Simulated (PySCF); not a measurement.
Gas-phase reaction: 6 SiH2Cl = 2 H3SiSiCl3 + Si2H6

Energies from PySCF, thermal terms from the rigid-rotor harmonic-oscillator model, ideal gas at 1 bar. † marks an energy on the PBE0/def2-TZVP geometry and frequencies; other levels use their own. 6-31G* has spherical d functions here. Open shells (unrestricted): SiH2Cl (multiplicity 2); the rest are closed-shell singlets. B3LYP is the form with VWN-RPA correlation. SiH2Cl, H3SiSiCl3: computed as isolated molecules; such fragments, hydroxides, amides, oligomers or adducts are transient or little studied in the gas. The harmonic model lacks anharmonicity and excited electronic states, which grow with temperature; levels with a mode under 35 cm⁻¹ are left out. Internal rotation in H3SiSiCl3, Si2H6 is treated as a harmonic vibration of one conformer, which makes the entropy rough.

ΔH° and ΔS° at 298 K: B3LYP/6-31G* -900 kJ, -551 J/K; B3LYP/def2-TZVP† -891 kJ, -546 J/K; PBE0/def2-SVP† -953 kJ, -546 J/K; PBE0/def2-TZVP -933 kJ, -546 J/K; r2SCAN/def2-TZVP† -916 kJ, -546 J/K; ωB97X-V/def2-TZVP† -1014 kJ, -546 J/K.

With the heat capacities included, give log10 K (1 bar) at 500, 600, 800, 1200, 1800 K from B3LYP/6-31G*, B3LYP/def2-TZVP†, PBE0/def2-SVP†, PBE0/def2-TZVP, r2SCAN/def2-TZVP†, ωB97X-V/def2-TZVP†.


```tsv
T (K)	B3LYP/6-31G*	B3LYP/def2-TZVP†	PBE0/def2-SVP†	PBE0/def2-TZVP	r2SCAN/def2-TZVP†	ωB97X-V/def2-TZVP†
500	65.5	64.8	71.2	69.1	67.4	77.6
600	49.9	49.4	54.8	53.0	51.6	60.1
800	30.7	30.4	34.4	33.1	32.0	38.4
1200	11.7	11.6	14.3	13.4	12.7	16.9
1800	-0.7	-0.6	1.2	0.6	0.1	2.9
```
